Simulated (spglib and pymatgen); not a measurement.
Space group I4/mmm (No. 139); a = b = 4.0177 Å, c = 9.8024 Å, α = β = γ = 90.00°

| atom | site | symmetry | x | y | z |
|---|---|---|---|---|---|
| Pr | 2a | 4/mmm | 0.0000 | 0.0000 | 0.0000 |
| Fe | 4d | -4m2 | 0.0000 | 0.5000 | 0.2500 |
| Si | 4e | 4mm | 0.0000 | 0.0000 | 0.3546 |

Task: Generate every atomic position in the conventional cell.

Result: 10 atoms, in fractional coordinates:

```tsv
atom	x	y	z
Pr	0.0000	0.0000	0.0000
Pr	0.5000	0.5000	0.5000
Fe	0.0000	0.5000	0.2500
Fe	0.0000	0.5000	0.7500
Fe	0.5000	0.0000	0.2500
Fe	0.5000	0.0000	0.7500
Si	0.0000	0.0000	0.3546
Si	0.0000	0.0000	0.6454
Si	0.5000	0.5000	0.1454
Si	0.5000	0.5000	0.8546
```

Coordinates from mp-5627 of the Materials Project (computed, not measured). Analysis: spglib and pymatgen, 0.01 Å.
